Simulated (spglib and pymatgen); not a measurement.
Simulated powder pattern, Cu Kα, λ = 1.54184 Å (kinematic, ideal powder, no thermal factors, no anomalous dispersion; the 14 strongest lines at most, above 1 %, up to 2θ = 90°):

```csv
2θ (°),I/Imax (%)
14.90,72
24.45,100
28.76,30
30.06,21
34.85,59
43.03,44
45.79,18
50.11,39
52.58,17
56.53,23
62.49,13
68.15,26
78.88,12
84.08,16
```

Task: To which candidate does the pattern belong?
A. Cs(AsIr)2, I4/mmm (No. 139), a = b = 4.0418 Å, c = 14.8193 Å, α = β = γ = 90.00°
B. Cs2CaCl4, I4/mmm (No. 139), a = b = 5.3916 Å, c = 17.3103 Å, α = β = γ = 90.00°
C. Cs2IrCl6, Fm-3m (No. 225), a = b = c = 10.2969 Å, α = β = γ = 90.00°
D. Cs2PdCl4, P4/mmm (No. 123), a = b = 7.5092 Å, c = 4.6735 Å, α = β = γ = 90.00°

Result: C, Cs2IrCl6, Fm-3m (No. 225), a = b = c = 10.2969 Å, α = β = γ = 90.00°

Other candidates: Cs2CaCl4, DFT-relaxed, Materials Project mp-1025185; Cs(AsIr)2, DFT-relaxed, Materials Project mp-1206348; Cs2PdCl4, DFT-relaxed, Materials Project mp-1078085.

Coordinates from mp-28651 of the Materials Project (computed, not measured). Analysis: spglib and pymatgen, 0.01 Å.
